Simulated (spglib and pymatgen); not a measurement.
Pt₂W in Immm

```cif
data_Pt4W2
_chemical_formula_sum 'Pt4 W2'
_space_group_name_H-M_alt 'Immm'
_space_group_IT_number 71
_space_group_name_Hall '-I 2 2'
_cell_length_a 2.77273
_cell_length_b 3.96441
_cell_length_c 8.30653
_cell_angle_alpha 90.000
_cell_angle_beta 90.000
_cell_angle_gamma 90.000
loop_
_atom_site_label
_atom_site_type_symbol
_atom_site_symmetry_multiplicity
_atom_site_Wyckoff_symbol
_atom_site_fract_x
_atom_site_fract_y
_atom_site_fract_z
_atom_site_occupancy
Pt1 Pt 4 i 0.00000 0.00000 0.33678 1
W1 W 2 a 0.00000 0.00000 0.00000 1
```

Problem. Describe the stacking of atomic layers parallel to (010) and the surface mesh of an ideal cut.

Solution. Surface mesh 2.773 Å × 8.307 Å, angle 90.0°, area 23.03 Å². The stacking repeats (up to a lateral shift) every 1.982 Å. Layers (atoms within 0.1 Å grouped), per mesh:

```tsv
layer	height (Å)	atoms	gap to next (Å)
1	0.00	Pt2 W	1.98
```

Coordinates from mp-1018129 of the Materials Project (computed, not measured). By spglib and pymatgen, symprec 0.01 Å.
